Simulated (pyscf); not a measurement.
Optimised with ωB97X-D3(BJ)/def2-SVP in PySCF. MP2 and CC: frozen core, UHF for open shells. ΔMP2 is the change of the MP2 total energy from the triple- to the quadruple-zeta basis.

Problem. What is the homolytic dissociation enthalpy (298 K, CCSD(T)/def2-TZVPP + ΔMP2(QZVPP)) of the H–N bond of HN=SiH–NH₂, to [N=SiH–NH₂]• + H•?

Solution. H–N to [N=SiH–NH₂]• + H•: 4.86 eV. The radicals are drawn with the spin at the cut bond; how far it spreads was not checked. HN=SiH–NH₂ lies 0.90 eV over its isomer H₂N–Si:–NH₂ [singlet], and others may lie lower still (electronic energy, ωB97M-D3(BJ)). [N=SiH–NH₂]• lies 1.22 eV over its isomer [HN=Si–NH₂]•, and others may lie lower still (electronic energy, ωB97M-D3(BJ)). The CCSD(T) − MP2 part came from the unnamed code, without density fitting, on the same reference. A UHF reference is spin-contaminated (<S²> up to 0.85), which harms MP2 most.
